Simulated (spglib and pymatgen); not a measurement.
The cell below is in an arbitrary setting: basis, origin, orientation and order of atoms are not standard.

```xyz
26
Lattice="-3.9324 1.7484 -2.5299 -5.2594 6.8615 3.0801 7.9221 6.2080 1.8684" Properties=species:S:1:pos:R:3 pbc="T T T"
Al     1.8088    12.5708     4.3837
Al    -1.6082     6.9949     0.9586
H      5.1174     9.0171     2.4445
H      0.8063     9.9889     1.1990
H      1.3231     8.4854     3.0660
H      2.6717     8.7720     2.3645
Li     1.3756     6.8552     1.1376
Li     0.5120    12.5563     1.5361
O     -4.2632     4.9360    -0.9515
O     -1.6272    10.6602     3.2613
O     -1.4951     8.3432     2.0415
O     -3.0232     7.1689    -0.0915
O      4.4526     9.0009     3.1612
O     -4.8036     5.8352     1.4434
O     -0.6079     1.1185     0.0098
O      1.7190     8.5732     2.1763
O      2.9991     6.3743     0.1636
O      0.2788    12.4620     3.5018
O     -2.0994     3.6819    -1.7483
O     -1.7105     5.4543     1.8268
O     -4.8215    10.2461     2.1008
O     -0.1562     6.9969    -0.0687
Si     0.3225     2.3816     0.3181
Si     3.9913     5.2607     0.8347
Si    -4.4203     6.3096    -0.0786
Si    -1.8618     9.0553     3.4298
```

### Question
Reduce this cell to its standard setting and name the space group.

### Answer
Triclinic, point group 1, Pearson symbol aP26; the primitive cell holds 26 atoms. Sites, in one of the equivalent choices of origin:

Space group P1 (No. 1); a = 4.9921 Å, b = 7.7057 Å, c = 8.6997 Å, α = 114.41°, β = 90.09°, γ = 90.05°

```csv
atom,site,symmetry,x,y,z
Li,1a,1,0.8690,0.1247,0.3006
Li,1a,1,0.3669,0.8538,0.6884
Al,1a,1,0.8743,0.0630,0.6202
Al,1a,1,0.3672,0.0932,0.1000
Si,1a,1,0.3015,0.5138,0.1087
Si,1a,1,0.3751,0.9373,0.3805
Si,1a,1,0.8025,0.4971,0.8967
Si,1a,1,0.8673,0.9030,0.8935
H,1a,1,0.6754,0.4629,0.4856
H,1a,1,0.7964,0.4575,0.3201
H,1a,1,0.1736,0.5137,0.5159
H,1a,1,0.2992,0.5292,0.6839
O,1a,1,0.3300,0.5671,0.5911
O,1a,1,0.1864,0.9576,0.9132
O,1a,1,0.8343,0.6745,0.8416
O,1a,1,0.7396,0.9412,0.7365
O,1a,1,0.8913,0.3069,0.7399
O,1a,1,0.1973,0.9712,0.5484
O,1a,1,0.2429,0.0424,0.2685
O,1a,1,0.7091,0.0269,0.0702
O,1a,1,0.3345,0.3360,0.1577
O,1a,1,0.9869,0.5368,0.0647
O,1a,1,0.3949,0.7061,0.2699
O,1a,1,0.6782,0.0192,0.4385
O,1a,1,0.4858,0.4909,0.9450
O,1a,1,0.8306,0.4136,0.4089
```

The structure is the DFT-relaxed one (GGA, GGA+U or r2SCAN) of Materials Project entry mp-24104. Worked out with spglib and pymatgen to 0.01 Å.
